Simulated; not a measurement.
DFT, PBE, plane waves, the program's default PAW files: Ta, long cell, atoms displaced (from the phase in space group 229, mp-50) (Ta10), 10 atoms. Basis and mesh were picked for this test and aren't claimed converged.

- cell = 2.87, 2.87, 28.66 Å; 109.5, 109.5, 109.5°
- distance to the nearest atom = 2.79 to 2.87 Å
- task = single point
- k mesh = 10×10×1
- hamiltonian.xc = pbe
- kind of files = paw
- scf.occupations.method = fermi_dirac
- scf.occupations.width = 0.1 eV
- output.forces = true
- binding of workers (--pin) = off
- k-point pools (--kpoint-pools) = 1
- memory maximum (--max-ram) = 8GiB
- accuracy = medium (default)
- basis.precision = auto (default)
- basis.xc_grid = 2 (default)
- scf.mixing.algorithm = auto (default)
- scf.mixing.preconditioner = auto (default)
- scf.convergence.dr2_threshold = 1.813e-07 (default)
- scf.lower_state_search = light (default)
- k-points after symmetry = 52
- bands at the start = 78
- electrons = 130
- plane waves at Γ = 3569
- cutoff (eV) = 420
- FFT grid = 20×20×192
- symmetry operations = 1

One run each.

All on 4 threads. Base settings, kept where nothing else is said: scf.eigensolver.kind = auto (default), scf.eigensolver.mixed_precision = false (default), scf.eigensolver.cushion = auto (default), scf.eigensolver.full_accuracy = false (default), scf.algorithm = auto (default) (scf.eigensolver.max_subspace_factor, scf.eigensolver.real_solve not set). The settings tried:
- scf.eigensolver.kind = davidson
- scf.eigensolver.real_solve = false
- scf.eigensolver.mixed_precision = true
- scf.algorithm = density_mixing
- scf.algorithm = direct_min
- scf.eigensolver.kind = davidson, scf.eigensolver.cushion = true
- scf.eigensolver.kind = davidson, scf.eigensolver.mixed_precision = true
- scf.eigensolver.kind = davidson, scf.eigensolver.max_subspace_factor = 2
- scf.eigensolver.full_accuracy = true
- scf.eigensolver.kind = davidson, scf.eigensolver.max_subspace_factor = 6
- the base settings

Problem. Predict which of these converge in the fewest applications of H to a band.

Solution. Fewest applications of H to a band, with those close behind: scf.eigensolver.real_solve = false (52160); the base settings (52236); scf.algorithm = density_mixing (52236). Most among those that reach the base run's result: scf.algorithm = direct_min (344354). All converged.

```tsv
setting	applications of H to a band	SCF iterations (all cycles of the run, searches included)	end
scf.eigensolver.real_solve = false	52160	6	converged
the base settings	52236	6	converged
scf.algorithm = density_mixing	52236	6	converged
scf.eigensolver.kind = davidson, scf.eigensolver.mixed_precision = true	82187	6	converged
scf.eigensolver.mixed_precision = true	82187	6	converged
scf.eigensolver.kind = davidson, scf.eigensolver.max_subspace_factor = 6	82400	6	converged
scf.eigensolver.kind = davidson	82433	6	converged
scf.eigensolver.kind = davidson, scf.eigensolver.cushion = true	84656	6	converged
scf.eigensolver.kind = davidson, scf.eigensolver.max_subspace_factor = 2	88786	6	converged
scf.eigensolver.full_accuracy = true	125312	6	converged
scf.algorithm = direct_min	344354	8	converged
```

An iteration's cost differs between solvers, so these counts don't give the time.

Keys are those of the program.
